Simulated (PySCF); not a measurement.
Gas-phase reaction: 3 Cl₂ + 2 C₃H₆ (propylene) ⇌ 6 CH₂Cl

Method: PySCF energies (xtb for GFN2) plus ideal-gas RRHO corrections (1 bar). † marks an energy on the PBE0/def2-TZVP geometry and frequencies; other levels use their own. 6-31G* has spherical d functions here. Open shells (unrestricted): CH₂Cl (multiplicity 2); the rest are closed-shell singlets. GFN2 has no spin-polarisation term. B3LYP is the form with VWN-RPA correlation. CH₂Cl: computed as isolated molecules; such fragments, hydroxides, amides, oligomers or adducts are transient or little studied in the gas. The harmonic model lacks anharmonicity and excited electronic states, which grow with temperature; levels with a mode under 35 cm⁻¹ are left out. Internal rotation in C₃H₆ (propylene) is treated as a harmonic vibration of one conformer, which makes the entropy rough. Warning, point group unlike the PBE0 one: CH₂Cl (B3LYP/6-31G*).

ΔH° and ΔS° at 298 K: B3LYP/6-31G* 561 kJ, 335 J/K; B3LYP/def2-TZVP† 590 kJ, 281 J/K; BLYP/def2-TZVP† 601 kJ, 281 J/K; GFN2-xTB 1004 kJ, 304 J/K.

Problem. With the heat capacities included, give log10 K (1 bar) at 500, 1400, 1600, 1800, 2000 K from B3LYP/6-31G*, B3LYP/def2-TZVP†, BLYP/def2-TZVP†, GFN2-xTB.

Solution. 
```csv
T (K),B3LYP/6-31G*,B3LYP/def2-TZVP†,BLYP/def2-TZVP†,GFN2-xTB
500,-40.9,-46.7,-47.9,-88.8
1400,-2.6,-6.6,-7.0,-20.7
1600,0.0,-3.8,-4.2,-16.0
1800,2.0,-1.7,-2.0,-12.4
2000,3.6,0.0,-0.3,-9.5
```
